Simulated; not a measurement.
Process, species as SMILES: O=C(CC)O + 5 [H][H] (H2) → 3 C (CH4) + 2 O (H2O)

Property: energy of full hydrogenation (electronic), in kcal/mol. Conventions: frozen cores in correlated levels; spin-orbit terms left out; 6-311+G** with 5d; six Cartesian d functions in 6-31G* and its kin unless marked 5d; LANL2DZ all-electron up to Ne; non-relativistic. Basis-set limits of correlation are two-point, X^-3; Hartree-Fock from the larger set. [CCSD(T)-MP2]/basis is that difference in the basis named. Ab initio and DFT rows: single points at B3LYP-D3(BJ) geometries.

Coupled cluster is a level with limits of its own, used here on species with T1 under 0.025 (0.045 for open shells) and stable references: RI-MP2/CBS(aug-cc-pVTZ,aug-cc-pVQZ)+[CCSD(T)-MP2]/aug-cc-pVTZ.

Value to compare with, RI-MP2/CBS(aug-cc-pVTZ,aug-cc-pVQZ)+[CCSD(T)-MP2]/aug-cc-pVTZ: -81.2 kcal/mol.

```csv
level,program,energy of full hydrogenation (electronic) (kcal/mol),difference
HF/STO-3G,unnamed code,-86.3,-5.1
HF/3-21G,unnamed code,-82.7,-1.5
HF/LANL2DZ,unnamed code,-110.5,-29.3
HF/6-31G*,unnamed code,-79.9,1.3
HF/6-311+G**,unnamed code,-90.1,-8.9
```

Among the 5 habitual levels, HF/LANL2DZ lies farthest from RI-MP2/CBS(aug-cc-pVTZ,aug-cc-pVQZ)+[CCSD(T)-MP2]/aug-cc-pVTZ (-29.3 kcal/mol); 1 of 5 lie above it, and their mean absolute difference is 9.2 kcal/mol, the median 5.1. One case shows no general order.

The sets are all those run for this method; left out are runs that failed, that the program found above a lower state of the same kind, or whose <S^2> lies over 0.5 above the pure value.
